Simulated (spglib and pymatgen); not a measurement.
K₂(TaS₂)₃: one structure

Space group R32, hexagonal axes (No. 155); a = b = 5.8786 Å, c = 47.3636 Å, α = β = 90.00°, γ = 120.00°

```csv
atom,site,symmetry,x,y,z
K,6c,3.,0.0000,0.0000,0.0837
K,6c,3.,0.0000,0.0000,0.4172
Ta,3a,32,0.0000,0.0000,0.0000
Ta,6c,3.,0.0000,0.0000,0.3334
Ta,9e,.2,0.6690,0.6690,0.5000
S,18f,1,0.3353,0.3320,0.1343
S,18f,1,0.3350,0.3331,0.0324
```

List the strongest reflections for Cu Kα radiation (λ = 1.54184 Å).

Simulated powder pattern, Cu Kα, λ = 1.54184 Å (kinematic, ideal powder, no thermal factors, no anomalous dispersion; the 30 strongest lines at most, above 1 %, up to 2θ = 90°):

```json
[
 {"2θ (°)": "11.21", "I/Imax (%)": "100", "hkl": "(0006)"},
 {"2θ (°)": "22.53", "I/Imax (%)": "16", "hkl": "(0 0 0 12)"},
 {"2θ (°)": "30.95", "I/Imax (%)": "46", "hkl": "(1 1 -2 3)"},
 {"2θ (°)": "32.51", "I/Imax (%)": "5.7", "hkl": "(1 1 -2 6)"},
 {"2θ (°)": "34.07", "I/Imax (%)": "2.3", "hkl": "(0 0 0 18)"},
 {"2θ (°)": "34.97", "I/Imax (%)": "34", "hkl": "(1 1 -2 9)"},
 {"2θ (°)": "38.18", "I/Imax (%)": "26", "hkl": "(1 1 -2 12)"},
 {"2θ (°)": "42.00", "I/Imax (%)": "20", "hkl": "(1 1 -2 15)"},
 {"2θ (°)": "45.99", "I/Imax (%)": "5.1", "hkl": "(0 0 0 24)"},
 {"2θ (°)": "46.31", "I/Imax (%)": "11", "hkl": "(1 1 -2 18)"},
 {"2θ (°)": "51.04", "I/Imax (%)": "12", "hkl": "(1 1 -2 21)"},
 {"2θ (°)": "54.04", "I/Imax (%)": "14", "hkl": "(3 0 -3 0)"},
 {"2θ (°)": "55.38", "I/Imax (%)": "12", "hkl": "(3 0 -3 6)+(0 3 -3 6)"},
 {"2θ (°)": "56.14", "I/Imax (%)": "3.3", "hkl": "(1 1 -2 24)"},
 {"2θ (°)": "58.46", "I/Imax (%)": "2.5", "hkl": "(0 0 0 30)"},
 {"2θ (°)": "59.27", "I/Imax (%)": "7.9", "hkl": "(3 0 -3 12)+(0 3 -3 12)"},
 {"2θ (°)": "61.57", "I/Imax (%)": "6.7", "hkl": "(1 1 -2 27)"},
 {"2θ (°)": "63.58", "I/Imax (%)": "6.2", "hkl": "(2 2 -4 3)"},
 {"2θ (°)": "65.44", "I/Imax (%)": "2.6", "hkl": "(0 3 -3 18)+(3 0 -3 18)"},
 {"2θ (°)": "66.00", "I/Imax (%)": "5.6", "hkl": "(2 2 -4 9)"},
 {"2θ (°)": "68.08", "I/Imax (%)": "4.5", "hkl": "(2 2 -4 12)"},
 {"2θ (°)": "70.70", "I/Imax (%)": "4.5", "hkl": "(2 2 -4 15)"},
 {"2θ (°)": "73.42", "I/Imax (%)": "4.2", "hkl": "(1 1 -2 33)"},
 {"2θ (°)": "73.62", "I/Imax (%)": "7.5", "hkl": "(0 3 -3 24)+(3 0 -3 24)"},
 {"2θ (°)": "73.86", "I/Imax (%)": "2.8", "hkl": "(2 2 -4 18)"},
 {"2θ (°)": "77.53", "I/Imax (%)": "3.6", "hkl": "(2 2 -4 21)"},
 {"2θ (°)": "83.66", "I/Imax (%)": "5.7", "hkl": "(0 3 -3 30)+(3 0 -3 30)"},
 {"2θ (°)": "86.37", "I/Imax (%)": "2.7", "hkl": "(2 2 -4 27)"},
 {"2θ (°)": "86.76", "I/Imax (%)": "2.7", "hkl": "(1 1 -2 39)"},
 {"2θ (°)": "88.16", "I/Imax (%)": "5.3", "hkl": "(1 4 -5 3)+(4 1 -5 3)"}
]
```

Structure: Materials Project mp-1223710, relaxed with DFT. By spglib and pymatgen, symprec 0.01 Å.
